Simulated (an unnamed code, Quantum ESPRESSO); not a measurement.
One structure in several programs: CaH₂ (P1, 6 atoms in the cell)

Relaxation of cell and atoms.

```
CaH2
1.0
    1.88982    -3.32855     0.00000
    1.88982     3.32855     0.00000
    0.00000     0.00000     5.34597
Ca H
2 4
Cartesian
  1.85153   2.24813   4.01289
  1.92508  -2.20588   1.38260
  1.86663  -2.19651   4.02143
  1.91199   2.12575   1.35772
  1.89566  -0.00628   2.62861
  1.88801   0.03480  -0.03833
```

Shared settings, as the unnamed code writes them: kpoints.mp_grid.grid = 5 5 3; scf.occupations.method = fixed. Potentials and cutoffs stand in the table.

```
code                                                            model  final volume (Å³/atom)  gap on the mesh (eV)  cutoff
----------------  ---------------------------------------------------  ----------------------  --------------------  ------
unnamed                           LDA (PW92), PAW files made with PBE                   10.24                 0.860  420 eV
Quantum ESPRESSO  LDA (PZ), GBRV 1.5 ultrasoft (LDA) pseudopotentials                   10.24                 0.861   40 Ry
```

Gaps are read on the mesh.

The spread over the programs that give each value: final volume within 0.00 Å³/atom; gap on the mesh within 0.001 eV.

The same LDA comes in different parametrisations, which differ slightly. The programs treat the finite-basis stress differently while the cell relaxes: the unnamed code adds an estimate of it.

The starting cell comes from a database of computed structures (which also holds hypothetical and non-ambient phases and stackings), without a prior relaxation at this level. Its atoms were displaced at random from the sites of space group no. 63.

Keys are those of the unnamed code.
